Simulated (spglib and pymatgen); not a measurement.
Simulated powder pattern, Co Kα, λ = 1.79026 Å (kinematic, ideal powder, no thermal factors, no anomalous dispersion; the 14 strongest lines at most, above 1 %, up to 2θ = 90°):

```tsv
2θ (°)	I/Imax (%)
38.06	100
40.99	51
41.21	64
46.78	37
49.67	24
55.28	20
57.00	9.1
64.09	9.8
71.07	22
75.26	19
76.89	32
83.44	6.5
88.90	6.3
89.04	7.2
```

Q: To which candidate does the pattern belong?
A) TlAsPd5, P4/mmm (No. 123), a = b = 4.0396 Å, c = 7.1055 Å, α = β = γ = 90.00°
B) TlPPd5, P4/mmm (No. 123), a = b = 3.9713 Å, c = 7.0648 Å, α = β = γ = 90.00°
C) GdTlS2, R-3m, hexagonal axes (No. 166), a = b = 4.0673 Å, c = 22.4608 Å, α = β = 90.00°, γ = 120.00°
D) GdTlPd, P-62m (No. 189), a = b = 7.8102 Å, c = 3.8593 Å, α = β = 90.00°, γ = 120.00°

A: D, GdTlPd, P-62m (No. 189), a = b = 7.8102 Å, c = 3.8593 Å, α = β = 90.00°, γ = 120.00°

Other candidates: TlPPd5, DFT-relaxed, Materials Project mp-1025348; TlAsPd5, DFT-relaxed, Materials Project mp-11873; GdTlS2, DFT-relaxed, Materials Project mp-557655.

Structure: Materials Project mp-30692, relaxed with DFT. Analysis: spglib and pymatgen, 0.01 Å.
